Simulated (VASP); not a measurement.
# Lattice of MnAs across functionals and dispersion corrections, part 6 of 9

How close do the usual functionals, with and without dispersion, come to the cell of MnAs? The start is a cell from a database of measured crystal structures.

VASP 6.6.1, plane waves and PAW; the level of theory is named at each step.

Still holding for the runs below: The k-mesh is coarse for a metal.

So far. Step 6 (Magnetic order: antiferromagnetic, q = (1/2, 1/2, 0)): The energy lies +82.1 meV an atom from the first pattern. The run ends antiferromagnetic with a largest moment of 3.93 μB, and the mesh shows no gap. Step 7 (The orders side by side): The session goes on in the lowest magnetic state found: ferromagnetic. The next one lies 51.0 meV an atom higher. The search used LDA + U; the runs below name their own level.

The database entry behind the starting cell differs from later determinations by our own check (0.1 to 0.3 % short, probably kX units), so it need not match the best structure at ambient conditions.

### 8. Relaxation with LDA

This step: LDA, spin-polarised from a ferromagnetic start; plane waves and PAW (Mn_pv, As) (VASP 6.6.1).

System of this step: MnAs. The structure is hexagonal, space group P6_3/mmc (No. 194). The conventional cell has a = 3.710 Å, b = 3.710 Å, c = 5.691 Å, α = 90.00°, β = 90.00°, γ = 120.00°. Nearest to Mn lie 6 As at 2.57 Å and 2 Mn at 2.85 Å. As has 6 Mn at 2.57 Å nearest. Farther neighbours are not listed.

Properties are meant for the cell that this level of theory prefers, so cell and atoms are relaxed first (ISIF = 3) until forces and stress are small; EDIFFG sets the threshold.

INCAR

```
SYSTEM = MnAs
PREC = Accurate
ENCUT = 520
EDIFF = 1E-06
NELM = 100
ISMEAR = -1
SIGMA = 0.05
LREAL = .FALSE.
ALGO = Normal
GGA = CA
NBANDS = 31
ISPIN = 2
MAGMOM = 4.01 4.01 -0.17 -0.17
LASPH = .TRUE.
LMAXMIX = 4
LORBIT = 11
LWAVE = .FALSE.
LCHARG = .FALSE.
KPAR = 8
IBRION = 2
NSW = 60
ISIF = 3
EDIFFG = -0.01
```

POSCAR

```
MnAs
1.0
    3.7100000000      0.0000000000      0.0000000000
   -1.8550000000      3.2129542480      0.0000000000
    0.0000000000      0.0000000000      5.6910000000
Mn As
2 2
Direct
    0.0000000000      0.0000000000      0.0000000000
    0.0000000000      0.0000000000      0.5000000000
    0.3333333333      0.6666666667      0.2500000000
    0.6666666667      0.3333333333      0.7500000000
```

KPOINTS

```
Automatic mesh
0
Gamma
8 8 5
0 0 0
```

PAW data sets: Mn_pv and As (PBE family, release 64).

Run with:

```sh
$ mpirun -np 8 vasp_std
```

Output:

```text
[... set-up lines as in an earlier step ...]
 entering main loop
       N       E                     dE             d eps       ncg     rms          rms(c)
DAV:   1     0.344601767700E+03    0.34460E+03   -0.19093E+04  3824   0.124E+03
DAV:   2    -0.135790812672E+02   -0.35818E+03   -0.34022E+03  3776   0.366E+02
DAV:   3    -0.337823340601E+02   -0.20203E+02   -0.19719E+02  4465   0.951E+01
DAV:   4    -0.341205326740E+02   -0.33820E+00   -0.33761E+00  4014   0.121E+01
DAV:   5    -0.341245235496E+02   -0.39909E-02   -0.39908E-02  4364   0.144E+00    0.192E+01
DAV:   6    -0.353424778761E+02   -0.12180E+01   -0.25238E+01  4077   0.539E+01    0.230E+01
DAV:   7    -0.310516501039E+02    0.42908E+01   -0.14032E+01  4098   0.398E+01    0.533E+00
DAV:   8    -0.310396970878E+02    0.11953E-01   -0.64054E-01  3979   0.472E+00    0.223E+00
DAV:   9    -0.310266356130E+02    0.13061E-01   -0.59790E-02  4266   0.195E+00    0.106E+00
DAV:  10    -0.310258506949E+02    0.78492E-03   -0.82426E-03  4015   0.595E-01    0.461E-01
DAV:  11    -0.310261352390E+02   -0.28454E-03   -0.10738E-03  4084   0.275E-01    0.166E-01
DAV:  12    -0.310261752973E+02   -0.40058E-04   -0.35292E-04  4287   0.147E-01    0.475E-02
DAV:  13    -0.310261767039E+02   -0.14066E-05   -0.28751E-05  4119   0.323E-02    0.176E-02
DAV:  14    -0.310261770581E+02   -0.35414E-06   -0.13773E-06  2996   0.744E-03
   1 F= -.31026177E+02 E0= -.31012667E+02  d E =-.310262E+02  mag=     5.6295
 curvature:   0.00 expect dE= 0.000E+00 dE for cont linesearch  0.000E+00
 trial: gam= 0.00000 g(F)=  0.200E-47 g(S)=  0.147E+01 ort = 0.000E+00 (trialstep = 0.100E+01)
 search vector abs. value=  0.147E+01
 bond charge predicted
       N       E                     dE             d eps       ncg     rms          rms(c)
DAV:   1    -0.716633285236E+02   -0.40637E+02   -0.41630E+02  4084   0.204E+02    0.660E+01
DAV:   2    -0.589753238820E+02    0.12688E+02   -0.24488E+02  3853   0.168E+02    0.486E+01
DAV:   3    -0.356386634675E+02    0.23337E+02   -0.21729E+02  4133   0.116E+02    0.218E+01
DAV:   4    -0.324173974548E+02    0.32213E+01   -0.94129E+00  4148   0.226E+01    0.135E+01
DAV:   5    -0.319505729655E+02    0.46682E+00   -0.35045E-01  4218   0.469E+00    0.101E+01
DAV:   6    -0.315679370113E+02    0.38264E+00   -0.50246E-01  4000   0.690E+00    0.280E+00
DAV:   7    -0.315889702505E+02   -0.21033E-01   -0.70642E-02  4084   0.206E+00    0.241E+00
DAV:   8    -0.315784105351E+02    0.10560E-01   -0.34609E-03  4063   0.504E-01    0.234E+00
DAV:   9    -0.315292957026E+02    0.49115E-01   -0.26231E-02  4140   0.158E+00    0.112E+00
DAV:  10    -0.315228891705E+02    0.64065E-02   -0.71477E-03  3980   0.531E-01    0.538E-01
DAV:  11    -0.315215070337E+02    0.13821E-02   -0.19690E-03  4204   0.281E-01    0.380E-01
DAV:  12    -0.315200118327E+02    0.14952E-02   -0.20297E-03  4105   0.433E-01    0.131E-01
DAV:  13    -0.315201540349E+02   -0.14220E-03   -0.48927E-04  4276   0.174E-01    0.133E-01
DAV:  14    -0.315201316960E+02    0.22339E-04   -0.14375E-04  3947   0.754E-02    0.881E-02
DAV:  15    -0.315200853639E+02    0.46332E-04   -0.12156E-04  4407   0.590E-02    0.612E-02
DAV:  16    -0.315200544814E+02    0.30883E-04   -0.32552E-05  4182   0.500E-02    0.246E-02
DAV:  17    -0.315200550097E+02   -0.52827E-06   -0.11342E-05  3711   0.187E-02    0.858E-03
DAV:  18    -0.315200546940E+02    0.31568E-06   -0.89910E-07  2032   0.767E-03
   2 F= -.31520055E+02 E0= -.31492689E+02  d E =-.493878E+00  mag=    -0.0001
[... from here on, the cycles between the ionic steps are left out ...]
   3 F= -.31502293E+02 E0= -.31473338E+02  d E =-.476116E+00  mag=    -0.0031
   4 F= -.31519894E+02 E0= -.31492226E+02  d E =-.493716E+00  mag=     0.0001
   5 F= -.31520640E+02 E0= -.31493215E+02  d E =-.746900E-03  mag=     0.0017
   6 F= -.31523767E+02 E0= -.31496927E+02  d E =-.387302E-02  mag=     0.0000
   7 F= -.31532784E+02 E0= -.31506540E+02  d E =-.128909E-01  mag=     0.0014
   8 F= -.31552747E+02 E0= -.31526383E+02  d E =-.328540E-01  mag=     0.0000
   9 F= -.31526261E+02 E0= -.31502387E+02  d E =-.636777E-02  mag=    -0.0003
  10 F= -.31559620E+02 E0= -.31534788E+02  d E =-.397265E-01  mag=     0.0001
  11 F= -.31559779E+02 E0= -.31536077E+02  d E =-.398857E-01  mag=     0.0013
  12 F= -.31560523E+02 E0= -.31536448E+02  d E =-.406300E-01  mag=    -0.0001
  13 F= -.31561464E+02 E0= -.31537431E+02  d E =-.940471E-03  mag=    -0.0007
  14 F= -.31562764E+02 E0= -.31538770E+02  d E =-.224021E-02  mag=     0.0001
  15 F= -.31562769E+02 E0= -.31538773E+02  d E =-.224530E-02  mag=     0.0005
  16 F= -.31562999E+02 E0= -.31538950E+02  d E =-.229772E-03  mag=     0.0008
  17 F= -.31563467E+02 E0= -.31539240E+02  d E =-.698043E-03  mag=     0.0046
  18 F= -.31563437E+02 E0= -.31538777E+02  d E =-.668153E-03  mag=     0.0002
 curvature:  -0.38 expect dE=-0.173E-03 dE for cont linesearch -0.101E-03
 ZBRENT: bracketing found
 ZBRENT: interpolating
 opt :   0.8057  next Energy=   -31.563636 (dE=-0.867E-03)
 bond charge predicted
       N       E                     dE             d eps       ncg     rms          rms(c)
DAV:   1    -0.315685434494E+02   -0.51063E-02   -0.66090E-02  4392   0.227E+00    0.659E-01
DAV:   2    -0.315686658733E+02   -0.12242E-03   -0.30014E-02  4126   0.207E+00    0.623E-01
DAV:   3    -0.315638026939E+02    0.48632E-02   -0.97406E-03  4098   0.121E+00    0.116E-01
DAV:   4    -0.315636254746E+02    0.17722E-03   -0.53580E-04  3958   0.147E-01    0.301E-02
DAV:   5    -0.315636079507E+02    0.17524E-04   -0.25176E-05  4292   0.406E-02    0.132E-02
DAV:   6    -0.315636060920E+02    0.18587E-05   -0.44849E-06  4007   0.177E-02    0.573E-03
DAV:   7    -0.315636062773E+02   -0.18521E-06   -0.33904E-07  1923   0.541E-03
  19 F= -.31563606E+02 E0= -.31539180E+02  d E =-.837523E-03  mag=     0.0017
 curvature:  -0.64 expect dE=-0.297E-05 dE for cont linesearch -0.881E-07
 trial: gam=-0.02482 g(F)=  0.124E-49 g(S)=  0.463E-05 ort =-0.237E-04 (trialstep = 0.254E+00)
 search vector abs. value=  0.832E-05
 reached required accuracy - stopping structural energy minimisation
```

It took 1.8 min on 8 MPI ranks of Intel Xeon 6975P-C (Granite Rapids), shared host; peak memory 2.2 GiB.

OUTCAR, selected parts (step 8):

```text
   k-points           NKPTS =     30   k-points in BZ     NKDIM =     30   number of bands    NBANDS=     31

   ENCUT  =  520.0 eV  38.22 Ry    6.18 a.u.   6.90  6.90 10.58*2*pi/ulx,y,z

   NELECT =      36.0000    total number of electrons

 E-fermi :   9.0948

 spin component 1
 k-point     1 :       0.0000    0.0000    0.0000
  band No.  band energies     occupation
    ...
     14       7.6489      1.00000
     15       7.8090      1.00000
     16       7.8090      1.00000
     17       8.9675      0.92740
     18       8.9675      0.92740
     19      10.3037      0.00000
     20      10.6304      0.00000
     21      10.9413      0.00000
     22      10.9413      0.00000
     23      14.5968      0.00000
    ...

 k-point     2 :       0.1250    0.0000    0.0000
  band No.  band energies     occupation
    ...
     14       7.2686      1.00000
     15       7.4303      1.00000
     16       7.9398      1.00000
     17       8.7911      0.99771
     18       8.9594      0.93760
     19      10.1939      0.00000
     20      10.2746      0.00000
     21      10.8569      0.00000
     22      11.4306      0.00000
     23      13.0582      0.00000
    ...

  Total        0.0045951      0.0045951      0.0184767      0.0000000     -0.0000000      0.0000000
  in kB        0.1395154      0.1395154      0.5609843      0.0000000     -0.0000000      0.0000000
  external PRESSURE =       0.2800050 kB  Pullay stress =       0.0000000 kB

 POSITION                                       TOTAL-FORCE (eV/Angst)
 -----------------------------------------------------------------------------------
      0.00000      0.00000      0.00000        -0.000000     -0.000000      0.000000
     -0.00000     -0.00000      2.77864        -0.000000      0.000000      0.000000
     -0.00000      1.91176      1.38932         0.000000      0.000000     -0.000000
      1.65564      0.95588      4.16796         0.000000      0.000000      0.000000
 -----------------------------------------------------------------------------------
    total drift:                               -0.000000      0.000000      0.000000

  FREE ENERGIE OF THE ION-ELECTRON SYSTEM (eV)
  ---------------------------------------------------
  free  energy   TOTEN  =       -31.5636062773 eV

  energy  without entropy=      -31.5147529321  energy(sigma->0) =      -31.53917960

 reached required accuracy - stopping structural energy minimisation

 magnetization (x)
# of ion       s       p       d       tot
------------------------------------------
    1        0.000  -0.000   0.002   0.002
    2        0.000  -0.000   0.002   0.002
    3       -0.000  -0.000   0.000  -0.000
    4       -0.000  -0.000   0.000  -0.000
--------------------------------------------------
tot          0.000  -0.000   0.004   0.004

[... 4 parts as in an earlier step ...]

[... 16 further parts left out ...]
```

CONTCAR:

```
MnAs
   1.00000000000000
     3.3112723717201398    0.0000000000000000    0.0000000000000000
    -1.6556361858600699    2.8676459927304121   -0.0000000000000000
    -0.0000000000000000   -0.0000000000000000    5.5572862569084087
  Mn              As
     2     2
Direct
     0.0000000000000000    0.0000000000000000    0.0000000000000000
     0.0000000000000000    0.0000000000000000    0.5000000000000000
     0.3333333332999970    0.6666666667000030    0.2500000000000000
     0.6666666667000030    0.3333333332999970    0.7500000000000000
```

The moments of the start collapse, so the state is non-magnetic. After so large a change of volume the plane waves of the start cell no longer fit, so the final stress carries a basis-set error. The run keeps the 24 symmetry operations of its start, so it cannot find a distortion of lower symmetry.

The steps of the relaxation:

```csv
step,energy less that of the first step (eV),largest force (eV/Å),pressure (GPa),volume (Å³)
1,0.0000,0.0000,-15.01,67.84
2,-0.4939,0.0000,0.34,53.40
3,-0.4761,0.0000,-4.41,54.78
4,-0.4937,0.0000,-0.65,53.66
5,-0.4945,0.0000,-0.61,53.63
6,-0.4976,0.0000,-0.37,53.51
7,-0.5066,0.0000,0.05,53.26
8,-0.5266,0.0000,1.00,52.74
9,-0.5001,0.0000,3.86,51.54
10,-0.5334,0.0000,1.56,52.44
11,-0.5336,0.0000,2.21,52.20
12,-0.5343,0.0000,1.89,52.30
13,-0.5353,0.0000,1.61,52.36
14,-0.5366,0.0000,0.75,52.54
15,-0.5366,0.0000,0.69,52.55
16,-0.5368,0.0000,0.62,52.58
17,-0.5373,0.0000,0.38,52.68
18,-0.5373,0.0000,-0.31,52.87
19,-0.5374,0.0000,0.03,52.77
```

```csv
"conventional cell, symmetrised",before,after,change
a (Å),3.710,3.311,-10.7 %
b (Å),3.710,3.311,-10.7 %
c (Å),5.691,5.557,-2.3 %
volume (Å³/atom),16.96,13.19,-22.2 %
```

The relaxed structure:

```xyz
4
Lattice="3.3113 0.0000 0.0000 -1.6556 2.8676 0.0000 0.0000 0.0000 5.5573" Properties=species:S:1:pos:R:3 pbc="T T T"
Mn    0.0000    0.0000    0.0000
Mn    0.0000    0.0000    2.7786
As    0.0000    1.9118    1.3893
As    1.6556    0.9559    4.1680
```

This step gave:

```yaml
electrons: 36
bands: 31
irreducible_k_points: 30
symmetry_operations: 24
free_energy_toten: -31.56 eV
energy_at_zero_smearing: -31.54 eV
fermi_energy: 9.095 eV
pressure: 0.02800 GPa
moment_of_the_cell_from_the_last_line_of_the_log: 0 μB
scf_cycles_over_all_ionic_steps: 168
```

Spin moment in the PAW sphere by atom:

```csv
atom,spin moment in the PAW sphere (μB)
Mn1,0.0020
Mn2,0.0020
As3,0.0000
As4,0.0000
```

It ends with forces that vanish by symmetry and a pressure of 0.03 GPa. The volume lies -22.2 % from that of the database's start, which holds the thermal and zero-point expansion of its experiment. That is far more than a functional's usual error. The conventional cell has a = 3.311 and c = 5.557 Å. The moments are lost on the way, which shrinks a magnet's cell; a magnetic solution may have been missed.

(Part 6 of 9 ends here.)

[Lines on the potential files, build, host, timing and source positions are cut from VASP's logs without a mark.]

[Logs are printed without paths, hosts, clocks, repeated set-up lines and the standing remarks that a program may print on its own settings, such as how far it seeks lower states.]

[Hosts, paths, dates, database ids (printed as entryN), source tags and the programs' standing remarks are cut or masked in the printed files.]

[A measured line is paired with the nearest computed mode of its activity, which favours agreement.]

[In band tables of VASP the shares of atoms and orbitals are scaled to a sum of 1 inside the atoms' spheres.]
